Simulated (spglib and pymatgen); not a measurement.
## Fe2BO4 in Pnma

```cif
data_B4Fe8O16
_chemical_formula_sum 'Fe8 B4 O16'
_space_group_name_H-M_alt 'Pnma'
_space_group_IT_number 62
_space_group_name_Hall '-P 2ac 2n'
_cell_length_a 9.48519
_cell_length_b 3.17446
_cell_length_c 9.57728
_cell_angle_alpha 90.000
_cell_angle_beta 90.000
_cell_angle_gamma 90.000
loop_
_atom_site_label
_atom_site_type_symbol
_atom_site_symmetry_multiplicity
_atom_site_Wyckoff_symbol
_atom_site_fract_x
_atom_site_fract_y
_atom_site_fract_z
_atom_site_occupancy
Fe1 Fe 4 c 0.39845 0.25000 0.18540 1
Fe2 Fe 4 c 0.11835 0.75000 0.06646 1
B1 B 4 c 0.16810 0.75000 0.37042 1
O1 O 4 c 0.02572 0.75000 0.37232 1
O2 O 4 c 0.49437 0.25000 0.38677 1
O3 O 4 c 0.24201 0.75000 0.24367 1
O4 O 4 c 0.24414 0.75000 0.49757 1
```

Problem. Do the factor-group analysis of the Γ-point phonons.

Solution. Point group mmm, 28 atoms in the primitive cell, 84 modes. Γ = 14Ag + 7B1g + 14B2g + 7B3g + 7Au + 14B1u + 7B2u + 14B3u. Acoustic: B1u + B2u + B3u. IR active: 13B1u + 6B2u + 13B3u. Raman active: 14Ag + 7B1g + 14B2g + 7B3g. Silent: 7Au. (Labels as in phonopy's character tables, standard setting.)

Problem. Can this crystal be polar, piezoelectric or chiral, and how many independent tensor components has it?

Solution. 
| Quantity | Result |
|---|---|
| Point group | mmm |
| Centre of inversion | yes |
| Chiral (Sohncke) group | no |
| Spontaneous polarisation | forbidden |
| Dielectric tensor | 3 independent; non-zero ε11, ε22, ε33 |
| Piezoelectric tensor | all zero |
| Elastic tensor | 9 independent; non-zero C11, C12, C13, C22, C23, C33, C44, C55, C66 |

(Cartesian frame: a along x, b in the xy plane; Voigt indices.)

Coordinates from mp-20302 of the Materials Project (computed, not measured). By spglib and pymatgen, symprec 0.01 Å.
